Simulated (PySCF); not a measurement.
Gas-phase reaction: Ga2F6 + 3 Cl2 → 2 GaCl3 + 3 F2

Method: PySCF energies plus ideal-gas RRHO corrections (1 bar). † marks an energy on the PBE0/def2-TZVP geometry and frequencies; other levels use their own. 6-31G* has spherical d functions here. All species are closed-shell singlets. B3LYP is the form with VWN-RPA correlation. Ga: all electrons, no relativistic terms. Ga2F6: computed as isolated molecules; such fragments, hydroxides, amides, oligomers or adducts are transient or little studied in the gas.

LDA/def2-TZVP† gives ΔH°(298 K) = 1059 kJ.

What do B3LYP/6-31G*, PBE0/def2-SVP†, B3LYP/def2-TZVP† give?

B3LYP/6-31G*: 996 kJ; PBE0/def2-SVP†: 966 kJ; B3LYP/def2-TZVP†: 1034 kJ. For scale, ΔH°(298 K) is 1059 kJ at this level, 1043 kJ at ωB97M-V/def2-TZVP†, and runs from 938 to 1121 kJ over the 18 levels computed.
